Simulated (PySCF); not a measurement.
H$_{4}$BeOSeSi (SMILES [SiH3][O][Be][SeH]), singlet, at a GFN2-xTB geometry (such geometries of metal compounds can be far from the true shape), atoms displaced at random by about 0.08 Å a coordinate. Base run: PySCF with TPSS/STO-3G, gradient.

PySCF was given this input:
```python
from pyscf import gto, scf, dft

mol = gto.Mole()
mol.atom = '''
    Be   -0.04431025    0.06787983   -0.20315683
    Se    0.68593313    0.76352055    1.60614170
    H     1.89780347    0.20091824    1.89714085
    O    -0.50395784   -0.58021479   -1.25553181
    Si   -1.11824592   -1.32494786   -2.57654925
    H    -2.54496425   -1.63522382   -2.33569502
    H    -0.22078709   -2.48203235   -2.79081088
    H    -0.75874099   -0.46424532   -3.75079276
'''
mol.basis = 'sto-3g'
mol.verbose = 4
mol.build()

mf = dft.RKS(mol)
mf.xc = 'tpss'
mf.kernel()
g = mf.nuc_grad_method()
grad = g.kernel()
```

The coordinate followed is y of atom 2.

Variants of this job, named by their change:

| change | dE/dx (Eh/bohr) | net force (Eh/bohr) |
|---|---|---|
| base | -0.029143 | 0.000272 |
| grids.level = 0; grid_response = on | -0.026822 | 0.000000 |
| finite difference step (bohr) = 1e-3; conv_tol = 1e-11 | -0.029082 | - |
| finite difference step (bohr) = 0.2; conv_tol = 1e-11 | -0.028082 | - |
| grids.level = 1; grid_response = on | -0.029778 | 0.000000 |
| grids.level = 5; grid_response = off | -0.029190 | 0.000024 |
| density fitting = on; auxbasis_response = off | -0.029056 | 0.001576 |
| finite difference step (bohr) = 1e-5; conv_tol = 1e-11 | -0.029082 | - |
| conv_tol = 1e-11 | -0.029143 | 0.000272 |
| conv_tol = 1e-6 | -0.029147 | 0.000272 |
| grid_response = on | -0.029082 | 0.000000 |
| finite difference step (bohr) = 0.01; conv_tol = 1e-11 | -0.029080 | - |

The net force is zero for an exact gradient.
